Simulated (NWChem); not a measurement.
|  | SMILES | formula | geometry optimised at |
|---|---|---|---|
| A | O=[SiH2] | SiH2O | PBE-D3(BJ)/def2-SVP |
| B | [O]=[Ba] | BaO | PBE0-D3(BJ)/def2-TZVP |
| C | [SiH3]CO[SiH3] | CH8OSi2 | B3LYP/6-31G* (spherical d) |
| D | [ZrH4] | ZrH4 | PBE0/def2-SVP |

Task: Rank by dipole moment, lowest first, as NWChem gives it at B3LYP/def2-SVP; def2 core potentials past Kr. Flexible species stand in one conformer each, which need not be the lowest.

Result: D (0.00 D), C (1.17 D), A (3.37 D), B (7.34 D)
